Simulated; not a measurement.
A run for the program: R-BLYP/def2-TZVPP on C3H8S (SMILES CCCS).

Input for the program:
```yaml
crystal:
  periodic: [false, false, false]
  atoms:
    - {symbol: C, position_ang: [-0.97638057, 0.94546834, 0.24793059]}
    - {symbol: C, position_ang: [-0.61582562, -0.53085614, 0.12779588]}
    - {symbol: C, position_ang: [0.88167964, -0.79655997, 0.01154240]}
    - {symbol: S, position_ang: [1.86823927, -0.38251266, 1.49735475]}
    - {symbol: H, position_ang: [-0.57969728, 1.37562747, 1.16880320]}
    - {symbol: H, position_ang: [-2.05841963, 1.08392572, 0.25989321]}
    - {symbol: H, position_ang: [-0.57639305, 1.51812937, -0.59308336]}
    - {symbol: H, position_ang: [-1.09558926, -0.95053807, -0.76317694]}
    - {symbol: H, position_ang: [-1.00939420, -1.08058112, 0.98626649]}
    - {symbol: H, position_ang: [1.06745099, -1.86126256, -0.13497782]}
    - {symbol: H, position_ang: [1.30806445, -0.27418802, -0.84597003]}
    - {symbol: H, position_ang: [1.78626526, 0.95334763, 1.39654350]}
basis:
  gaussian:
    orbitals: def2-TZVPP
hamiltonian:
  xc: {name: BLYP}
scf: {lower_state_search: off}
```

The head of its log:

```
WARN dft: RAYON_NUM_THREADS=1 ignored (pool sized by the plan → 1); use --threads N
Functional definition: BLYP
these checks for a lower state are left out or cut short: stability, starts, cluster_reference, orbital_swaps, neighbouring_geometries, increment
integrals: 0.17 GiB planned
1296 factors; their error is unknown
mean field: 1.26 GiB planned
mean field evaluation 1: about -14060.4249 eV, gradient 8.2e1 eV
mean field evaluation 2: about -14015.4245 eV, gradient 1.5e2 eV
```

Problem. What total energy does the run end on?

Solution. -517.3040 hartree.
